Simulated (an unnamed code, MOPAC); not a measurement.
Molecule: BNH, net charge 1, singlet state. SMILES of the parent species: [B]=N

Atoms: B1, N2, H3. Bonds: B1-N2, N2-H3.

Bond lengths (Å) and angles (degrees) optimised at AM1 with MOPAC; HF/STO-3G with the unnamed code; PBE/6-31G* with the unnamed code, each started from the B3LYP-D3(BJ)/def2-TZVP structure (unnamed code) of the last column. A row stands for all coordinates that are equal there. 6-31G* holds six Cartesian d functions. At AM1 the structure is a saddle point. No wavenumbers were computed at HF/STO-3G, PBE/6-31G*, so these may be saddle points.

| coordinate | AM1 | HF/STO-3G | PBE/6-31G* | B3LYP-D3(BJ)/def2-TZVP |
|---|---|---|---|---|
| B1-N2 | 1.127 | 1.192 | 1.220 | 1.199 |
| N2-H3 | 0.995 | 1.035 | 1.021 | 1.010 |
| B1-N2-H3 | 180.0 | 180.0 | 180.0 | 180.0 |

Mean signed difference of all 2 bond lengths from B3LYP-D3(BJ)/def2-TZVP: AM1 -0.044 Å, HF/STO-3G 0.008 Å, PBE/6-31G* 0.015 Å.
